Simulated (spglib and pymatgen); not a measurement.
## Rb$_{4}$CdBr$_{6}$ in R-3c

```cif
data_Br36Cd6Rb24
_chemical_formula_sum 'Rb24 Cd6 Br36'
_space_group_name_H-M_alt 'R-3c :H'
_space_group_IT_number 167
_space_group_name_Hall '-R 3 2"c'
_cell_length_a 13.11305
_cell_length_b 13.11305
_cell_length_c 16.34449
_cell_angle_alpha 90.000
_cell_angle_beta 90.000
_cell_angle_gamma 120.000
loop_
_atom_site_label
_atom_site_type_symbol
_atom_site_symmetry_multiplicity
_atom_site_Wyckoff_symbol
_atom_site_fract_x
_atom_site_fract_y
_atom_site_fract_z
_atom_site_occupancy
Rb1 Rb 18 e 0.62202 0.62202 0.25000 1
Rb2 Rb 6 a 0.00000 0.00000 0.25000 1
Cd1 Cd 6 b 0.00000 0.00000 0.00000 1
Br1 Br 36 f 0.18887 0.03006 0.09980 1
```

**Question.** How many optical modes are there at Γ, of which symmetry, and which show in IR and Raman spectra?

**Answer.** Point group -3m, 22 atoms in the primitive cell, 66 modes. Γ = 4A1g + 6A2g + 10Eg + 5A1u + 7A2u + 12Eu. Acoustic: A2u + Eu. IR active: 6A2u + 11Eu. Raman active: 4A1g + 10Eg. Silent: 6A2g + 5A1u. (Labels as in phonopy's character tables, standard setting.)

Coordinates from mp-28315 of the Materials Project (computed, not measured). By spglib and pymatgen, symprec 0.01 Å.
